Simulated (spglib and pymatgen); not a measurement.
This cell was written in a non-standard basis with a shifted origin.

```cif
data_Br6Rb2Sn
_chemical_formula_sum 'Br6 Rb2 Sn1'
_space_group_name_H-M_alt 'P 1'
_space_group_IT_number 1
_cell_length_a 10.78221
_cell_length_b 7.62417
_cell_length_c 7.62417
_cell_angle_alpha 120.000
_cell_angle_beta 135.000
_cell_angle_gamma 90.000
loop_
_space_group_symop_operation_xyz
  'x, y, z'
loop_
_atom_site_label
_atom_site_type_symbol
_atom_site_fract_x
_atom_site_fract_y
_atom_site_fract_z
_atom_site_occupancy
Br1 Br 0.94072 0.32883 0.85304 1
Br2 Br 0.45428 0.32883 0.88016 1
Br3 Br 0.45428 0.32883 0.36660 1
Br4 Br 0.94072 0.81527 0.85304 1
Br5 Br 0.45428 0.84239 0.88016 1
Br6 Br 0.94072 0.32883 0.36660 1
Rb1 Rb 0.44750 0.82883 0.36660 1
Rb2 Rb 0.94750 0.82883 0.36660 1
Sn1 Sn 0.69750 0.32883 0.36660 1
```

Find the space group, the conventional cell and the occupied Wyckoff positions.

Cubic, point group m-3m, Pearson symbol cF36; the primitive cell holds 9 atoms. Sites, in one of the equivalent choices of origin:

Space group Fm-3m (No. 225); a = 10.7822 Å, b = 10.7822 Å, c = 10.7822 Å, α = 90.00°, β = 90.00°, γ = 90.00°

| atom | site | symmetry | x | y | z |
|---|---|---|---|---|---|
| Rb | 8c | -43m | 0.2500 | 0.2500 | 0.2500 |
| Sn | 4a | m-3m | 0.0000 | 0.0000 | 0.0000 |
| Br | 24e | 4m.m | 0.0000 | 0.0000 | 0.2432 |

Coordinates from mp-569028 of the Materials Project (computed, not measured). Analysis: spglib and pymatgen, 0.01 Å.
